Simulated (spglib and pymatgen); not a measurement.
# CoBiO3: a form to analyse

```cif
data_Bi4Co4O12
_chemical_formula_sum 'Co4 Bi4 O12'
_space_group_name_H-M_alt 'Pnma'
_space_group_IT_number 62
_space_group_name_Hall '-P 2ac 2n'
_cell_length_a 5.50863
_cell_length_b 7.62916
_cell_length_c 5.36541
_cell_angle_alpha 90.000
_cell_angle_beta 90.000
_cell_angle_gamma 90.000
loop_
_atom_site_label
_atom_site_type_symbol
_atom_site_symmetry_multiplicity
_atom_site_Wyckoff_symbol
_atom_site_fract_x
_atom_site_fract_y
_atom_site_fract_z
_atom_site_occupancy
Co1 Co 4 b 0.00000 0.00000 0.50000 1
Bi1 Bi 4 c 0.05403 0.25000 0.98992 1
O1 O 4 c 0.47652 0.25000 0.08330 1
O2 O 8 d 0.20702 0.54158 0.20451 1
```

Q: Compute the powder pattern for neutron radiation (λ = 1.5401 Å).

A: Simulated powder pattern, neutron, λ = 1.5401 Å (kinematic, ideal powder, no thermal factors, coherent scattering alone; the 30 strongest lines at most, above 1 %, up to 2θ = 90°):

```tsv
2θ (°)	d (Å)	I/Imax (%)	hkl
33.05	2.708	20	(121)
37.24	2.412	14	(102)
38.55	2.333	15	(211)
39.13	2.300	26	(112)
39.16	2.298	33	(031)
40.34	2.233	100	(220)
41.09	2.194	87	(022)
42.58	2.121	18	(131)
43.87	2.062	19	(221)
47.24	1.922	92	(202)
47.62	1.907	57	(040)
48.81	1.864	14	(212)
54.08	1.694	36	(311)
58.82	1.568	15	(240)
59.43	1.554	48	(123)
64.93	1.435	17	(331)
68.00	1.377	14	(400)
69.34	1.354	64	(242)
70.52	1.334	17	(401)
72.54	1.302	16	(332)
72.96	1.295	31	(251)+(420)
73.17	1.292	18	(233)
77.28	1.233	17	(124)
80.24	1.195	18	(252)
83.20	1.160	16	(134)
84.40	1.146	27	(351)
84.60	1.144	26	(333)
85.37	1.136	24	(153)
87.21	1.117	14	(440)
88.48	1.104	31	(432)
```

Coordinates from mp-1188346 of the Materials Project (computed, not measured). Analysis: spglib and pymatgen, 0.01 Å.
